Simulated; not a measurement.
Defect: interstitial O in tetragonal SrTiO3, charge state -2. These are PBE, PAW (plane waves to 420 eV) values and carry that method's errors.

Settings of the input:

Input for a build of the program from before 0.2:
```yaml
basis:
  ecutwfc: 420
  ecutrho_ratio: 4
  xc_grid: 2
kpoints:
  mp_grid: { grid: [1, 1, 1], shift: [0.25, 0.25, 0.25] }
hamiltonian:
  xc: pbe
  dispersion: none
  pseudopotentials: { kind: paw }
total_charge: -2
scf:
  occupations: { method: fermi_dirac, width: 0.01 }
  n_bands: 348
  lower_state_search: "off"
neb:
  images: 5
  f_tol: 0.05
  max_iterations: 50
  parallel_images: "off"
```

End of the output, shortened:

```
SCF 241 converged in 9 iterations: F = -124613.284067 eV  dr2 = 1.57e-8
SCF 242 converged in 9 iterations: F = -124613.282594 eV  dr2 = 3.63e-8
NEB iter  48: max|band force component| = 1.199e-1 eV/Å  barrier→ = 1.2003 eV  barrier← = 1.1655 eV  CI = image 1  Δτ_max = 0.0125 Å  (42 SCF iters)
SCF 243 converged in 7 iterations: F = -124612.199245 eV  dr2 = 2.26e-8
SCF 244 converged in 9 iterations: F = -124613.316532 eV  dr2 = 4.37e-8
SCF 245 converged in 9 iterations: F = -124613.361335 eV  dr2 = 5.12e-8
SCF 246 converged in 9 iterations: F = -124613.278983 eV  dr2 = 1.46e-8
SCF 247 converged in 9 iterations: F = -124613.282770 eV  dr2 = 2.86e-8
NEB iter  49: max|band force component| = 1.238e-1 eV/Å  barrier→ = 1.2001 eV  barrier← = 1.1653 eV  CI = image 1  Δτ_max = 0.0125 Å  (43 SCF iters)
SCF 248 converged in 6 iterations: F = -124612.199488 eV  dr2 = 6.87e-8
SCF 249 converged in 9 iterations: F = -124613.313934 eV  dr2 = 1.65e-8
SCF 250 converged in 9 iterations: F = -124613.362204 eV  dr2 = 1.97e-8
SCF 251 converged in 8 iterations: F = -124613.282780 eV  dr2 = 6.47e-8
SCF 252 converged in 9 iterations: F = -124613.284341 eV  dr2 = 6.55e-9
NEB iter  50: max|band force component| = 1.066e-1 eV/Å  barrier→ = 1.1999 eV  barrier← = 1.1651 eV  CI = image 1  Δτ_max = 0.0250 Å  (41 SCF iters)
Free energy (F): -124613.284341 eV
Harris-Foulkes:  -124613.284341 eV  (|F-HF|=2.91e-9)
Internal energy: -124613.284341 eV  (E = F + TS)
E sigma→0 (E₀):  -124613.284341 eV
Fermi energy:    11.099364 eV
  max |Σ_I F_I| component: 4.16e-5 eV/Å
  band table: 348 bands, the self-consistency loop's own, not solved further and not probed for missing levels
```

Problem. The run ended here. Did the program accept it as a result?

Solution. No. It said: NEB band did not converge after 50 iterations: max|band force component| = 1.07e-1 eV/Å (threshold 5.0e-2); raise `neb.max_iterations` in a new run, which can start from the last band evaluated (`neb.initial_path`, with `crystal.atoms` and `neb.final_atoms` set to its first and last images), add images, or start from endpoints closer to local minima.
